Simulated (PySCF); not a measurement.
Gas-phase reaction: 2 CH₃SiH₂ + C₄H₈ (isobutene) = 2 (CH₃)₃Si

Method: PySCF energies (xtb for GFN2) plus ideal-gas RRHO corrections (1 bar). † marks an energy on the PBE0/def2-TZVP geometry and frequencies; other levels use their own. MP2 freezes the core. 6-31G* has spherical d functions here. Open shells (unrestricted): CH₃SiH₂ (multiplicity 2), (CH₃)₃Si (multiplicity 2); the rest are closed-shell singlets. GFN2 has no spin-polarisation term. B3LYP is the form with VWN-RPA correlation. CH₃SiH₂, (CH₃)₃Si: computed as isolated molecules; such fragments, hydroxides, amides, oligomers or adducts are transient or little studied in the gas. MP2 isn't extrapolated to the basis-set limit.

```json
[
 {"level": "B3LYP/6-31G*", "ΔH°(298 K), kJ": "(withheld)"},
 {"level": "BLYP/def2-TZVP†", "ΔH°(298 K), kJ": "-176"},
 {"level": "GFN2-xTB", "ΔH°(298 K), kJ": "(withheld)"},
 {"level": "MP2/def2-SVP†", "ΔH°(298 K), kJ": "-185"},
 {"level": "PBE/def2-SVP", "ΔH°(298 K), kJ": "-194"},
 {"level": "PBE0/def2-TZVP", "ΔH°(298 K), kJ": "-220"},
 {"level": "ωB97X-V/def2-TZVP†", "ΔH°(298 K), kJ": "(withheld)"}
]
```

What belongs in the gaps?


- B3LYP/6-31G*, ΔH°(298 K), kJ: -178
- GFN2-xTB, ΔH°(298 K), kJ: -7
- ωB97X-V/def2-TZVP†, ΔH°(298 K), kJ: -218
